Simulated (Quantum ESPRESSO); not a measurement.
## How field gradients follow strain in NaInH8(NF3)2 (Fm-3m)

```
InNaF6H8N2
1.0
    0.00000     4.38369     4.38369
    4.38369     0.00000     4.38369
    4.38369     4.38369     0.00000
Na In H N F
1 1 8 2 6
Direct
  0.00000   0.00000   0.00000
  0.50000   0.50000   0.50000
  0.18221   0.18221   0.45337
  0.81779   0.81779   0.54663
  0.81779   0.54663   0.81779
  0.18221   0.45337   0.18221
  0.18221   0.18221   0.18221
  0.81779   0.81779   0.81779
  0.54663   0.81779   0.81779
  0.45337   0.18221   0.18221
  0.25000   0.25000   0.25000
  0.75000   0.75000   0.75000
  0.25826   0.25826   0.74174
  0.74174   0.74174   0.25826
  0.74174   0.25826   0.25826
  0.25826   0.74174   0.74174
  0.25826   0.74174   0.25826
  0.74174   0.25826   0.74174
```
The geometry is a computed Materials Project entry, not a measured one. It is NaInH8(NF3)2 in Fm-3m; whether this form has been observed was not checked. Stability against distortions was not tested.

Isotropic strain: all lattice vectors are scaled together, so the volume changes by about three times as much; fractional positions kept.

Method: field gradients by the PAW reconstruction of the field gradient on a scalar-relativistic PBE ground state (a modified build of Quantum ESPRESSO, JTH datasets), 30 Ha, k-mesh 5×5×5 through Γ. Values are those of the named site's first atom. Cores are frozen. Against all-electron runs on small test molecules, this scheme's |Vzz| missed by −17 % on In, −3 to +1 % on H, under 1 % on N, −6 to +4 % (−29 % in KF) on F. Na had no test against all-electron runs. Spin–orbit coupling is left out, a limit on In. The structure is static (0 K, no zero-point motion).

Unchanged cell: Vzz H (a.u.) = 0.316, Vzz F (a.u.) = 0.840.

Task: How do these values move along the path (lattice scale factor: 0.98, 1.02)?

Result: 
```csv
lattice scale factor,Vzz H (a.u.),Vzz F (a.u.)
0.98,0.363,0.773
1,0.316,0.840
1.02,0.274,0.903
```
